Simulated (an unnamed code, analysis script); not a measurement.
# Stoner picture of ZrOs, part 2 of 2

Aim: the energy of ZrOs as its total moment is fixed at a series of values, and its answer to a field.

unnamed code; PBE, PAW set soft_2.

So far. Step 6 (Total moment fixed at 0.643 μB): The energy is 341 meV from the state without spin, and the largest site carries 0.357 μB.

## (7) Total moment fixed at 0.9 μB

Level of this step: unnamed-code DFT, collinear, total moment fixed by two Fermi levels (unnamed code).

input.yaml reads:

```yaml
crystal:
  lattice:
    - [3.263, 0.0, 0.0]
    - [0.0, 3.263, 0.0]
    - [0.0, 0.0, 3.263]
  atoms:
    - { symbol: Zr, position: [0.5, 0.5, 0.5] }
    - { symbol: Os, position: [0.0, 0.0, 0.0], spin: 0.9 }
magnetization:
  spin_polarized: true
  initial_magnetization: 0.9
  spin_locking: { lock_magnetization: hard }
kpoints:
  mp_grid: { grid: [10, 10, 10] }
hamiltonian:
  xc: pbe
scf:
  occupations: { method: fermi_dirac, width: 0.05 }
  max_iter: 120
  convergence: { dr2_threshold: 1.0e-08 }
basis:
  ecutwfc: 420.0
```

Run with:

```bash
dft run input.yaml --threads 1 --pin off --max-ram 2048MiB --backend cpu --events-out ev --progress --plain --runs-dir out
```

Numbers of over 12 decimals in the logs are rounded to 6 here.

The log of the run:

```text
[...]
Crystal: 2 atoms, lattice volume = 34.742 Å³
Basis set: ecut = 420 eV, 691 PW (Γ)
Bands: 19, of which v1, the nominal top of the filled ones, is band 14 counted from 1 (13 counted from 0)
Symmetry: 48 space group operations
[...]
k-points: 56 of 1000
[...]
Starting moments: Σ|m| = 0.9 μB on 1 of 2 sites
[...]
Magnetization: 0.9000 μB (14.4500 up, 13.5500 down)
Absolute magnetization: 0.9000 μB (∫|ρ↑−ρ↓|, with the PAW one-centre terms)
[...]
Per-site moments (μB) at R_I (Å): [(0.131774, 1.165659), (0.543135, 1.165659)]
Free energy (F): -15568.929205 eV
[...]
Internal energy: -15568.911669 eV  (E = F + TS)
E sigma→0 (E₀):  -15568.920437 eV
Entropy (-TS):   -0.017536 eV (-8.768 meV/atom)
Fermi energy:    19.700691 (↑ 20.532523, ↓ 18.868858) eV
[...]
[key lines of the parts left out:]
SCF converged after 11 iterations
```

Elapsed: 5.3 s, on 1 thread of Arm Neoverse V2, shared host; peak memory 0.33 GiB.

The energy is 545 meV from the state without spin, and the largest site carries 0.543 μB.

The other 3 runs of this kind were made alike; their results stand in the table below.

## (8) No field, tight threshold

A field gives a second route to the same curve. A thousand tesla shift each spin by 58 meV, and the threshold is tightened so that small induced moments are resolved.

input.yaml reads:

```yaml
crystal:
  lattice:
    - [3.263, 0.0, 0.0]
    - [0.0, 3.263, 0.0]
    - [0.0, 0.0, 3.263]
  atoms:
    - { symbol: Zr, position: [0.5, 0.5, 0.5] }
    - { symbol: Os, position: [0.0, 0.0, 0.0], spin: 0.3 }
magnetization:
  spin_polarized: true
kpoints:
  mp_grid: { grid: [10, 10, 10] }
hamiltonian:
  xc: pbe
scf:
  occupations: { method: fermi_dirac, width: 0.05 }
  max_iter: 120
  convergence: { dr2_threshold: 1.0e-10 }
basis:
  ecutwfc: 420.0
```

The log of the run:

```text
[...]
Crystal: 2 atoms, lattice volume = 34.742 Å³
Basis set: ecut = 420 eV, 691 PW (Γ)
Bands: 19, of which v1, the nominal top of the filled ones, is band 14 counted from 1 (13 counted from 0)
Symmetry: 48 space group operations
[...]
k-points: 56 of 1000
[...]
Starting moments: Σ|m| = 0.3 μB on 1 of 2 sites
[...]
Magnetization: -0.0000 μB (14.0000 up, 14.0000 down)
Absolute magnetization: 0.0000 μB (∫|ρ↑−ρ↓|, with the PAW one-centre terms)
[...]
Per-site moments (μB) at R_I (Å): [(-8.644397301394152e-9, 1.165659), (1.6899172209697736e-8, 1.165659)]
Free energy (F): -15569.474111 eV
[...]
Internal energy: -15569.472375 eV  (E = F + TS)
E sigma→0 (E₀):  -15569.473243 eV
Entropy (-TS):   -0.001735 eV (-0.868 meV/atom)
Fermi energy:    19.857986 eV
[...]
[key lines of the parts left out:]
SCF converged after 12 iterations
```

The job ended after 5.4 s (1 thread; peak memory 0.33 GiB).

The net moment is 0 μB a cell.

## (9) Field of 1000 T

Changes to input.yaml since step 8:

```diff
@@ -10,2 +10,3 @@
   spin_polarized: true
+  magnetic_field: 1000.0
 kpoints:
```

The log of the run:

```text
[...]
Crystal: 2 atoms, lattice volume = 34.742 Å³
Basis set: ecut = 420 eV, 691 PW (Γ)
Bands: 19, of which v1, the nominal top of the filled ones, is band 14 counted from 1 (13 counted from 0)
Symmetry: 48 space group operations
[...]
k-points: 56 of 1000
[...]
Starting moments: Σ|m| = 0.3 μB on 1 of 2 sites
[...]
Magnetization: 0.0118 μB (14.0059 up, 13.9941 down)
Absolute magnetization: 0.0120 μB (∫|ρ↑−ρ↓|, with the PAW one-centre terms)
[...]
Per-site moments (μB) at R_I (Å): [(0.00550418, 1.165659), (0.0012177, 1.165659)]
Free energy (F): -15569.474442 eV
[...]
Internal energy: -15569.472448 eV  (E = F + TS)
E sigma→0 (E₀):  -15569.473445 eV
Entropy (-TS):   -0.001994 eV (-0.997 meV/atom)
Fermi energy:    19.867380 eV
[...]
[key lines of the parts left out:]
SCF converged after 15 iterations
```

The job ended after 6.3 s (1 thread; peak memory 0.33 GiB).

The net moment is 0.012 μB a cell.

3 more runs differ from these in the same keys alone and are tabled below.

## (10) A run with settings changed

A test of how the program answers to a changed input.

input.yaml reads:

```yaml
crystal:
  lattice:
    - [3.263, 0.0, 0.0]
    - [0.0, 3.263, 0.0]
    - [0.0, 0.0, 3.263]
  atoms:
    - { symbol: Zr, position: [0.5, 0.5, 0.5] }
    - { symbol: Os, position: [0.0, 0.0, 0.0], spin: 0.514 }
magnetization:
  spin_polarized: true
  initial_magnetization: 0.514
  spin_locking: { lock_magnetization: hard }
kpoints:
  mp_grid: { grid: [0, 10, 10] }
hamiltonian:
  xc: pbe
scf:
  occupations: { method: fermi_dirac, width: 0.05 }
  max_iter: 120
  convergence: { dr2_threshold: 1.0e-08 }
basis:
  ecutwfc: 420.0
```

The log of the run:

```text
Error: invalid value for `kpoints.mp_grid.grid`: each dimension must be in 1..=255
```

The job ended after 0.07 s (1 thread; peak memory 0.074 GiB).

The run ended with an error.

The program's message: “Error: invalid value for `kpoints.mp_grid.grid`: each dimension must be in 1..=255”

The change that led to it: kpoints.mp_grid.grid = [0, 10, 10].

## (11) The curves

Table of energy less the state without spin by total moment:

```tsv
total moment (μB/cell)	energy less the state without spin (meV/cell)
0.000	0
0.129	26.6
0.257	83.7
0.386	158
0.514	245
0.643	341
0.771	440
0.900	545
```

The field that holds a moment is half the difference of the two Fermi levels over μB.

The field that holds the moment by total moment:

```tsv
total moment (μB/cell)	field that holds the moment (T)
0.129	6213
0.257	9008
0.386	10892
0.514	12388
0.643	13135
0.771	13715
0.900	14371
```

Site moments:

```tsv
total (μB)	Zr no. 1 (μB)	Os no. 2 (μB)
0.129	0.0562	0.0153
0.257	0.0918	0.0609
0.386	0.0995	0.1553
0.514	0.1048	0.2539
0.643	0.11	0.3566
0.771	0.1164	0.4572
0.9	0.1318	0.5431
```

The total moment by field:

```tsv
field (T)	total moment (μB/cell)
0	0
100	0.00112
200	0.00223
500	0.00563
1000	0.0118
```

Three Landau terms miss the curve as a whole or at its small-moment end, and no Stoner analysis is made here.

## (12) Summary of results

| Item | Value |
| --- | --- |
| state of the free run | non-magnetic |
| net moment of the free run | 0 μB |
| energy of the free run from the state without spin | 0 meV a cell |
| lowest of the fixed moments tried | M = 0 μB, 0 meV |
| dM/dB between 0 and 100 T | 0.0112 μB a cell per 1000 T |

From parallel starts in this cell no moment survives, so no ferromagnetic state is found at this level (opposed orders were not tried), and it is far: a cell moment of 0.5 μB costs 236 meV. E(M) is lowest at M = 0 and costs 545 meV at 0.9 μB. The two routes can be compared: 1000 T induce 0.0118 μB, and the fixed-moment runs need about 711 T for that moment, by interpolation. The field acts on spins alone. The 12 fixed-moment and field runs took 69 s of wall time, added up.

[Logs and program files are shortened in this print: banners, set-up blocks, solver, clock and traceback lines can be left out without a mark of their own.]

[Logs are printed without paths, hosts, clocks, repeated set-up lines and the standing remarks that a program may print on its own settings, such as how far it seeks lower states.]

[Hosts, paths, dates, database ids (printed as entryN), source tags and the programs' standing remarks are cut or masked in the printed files.]
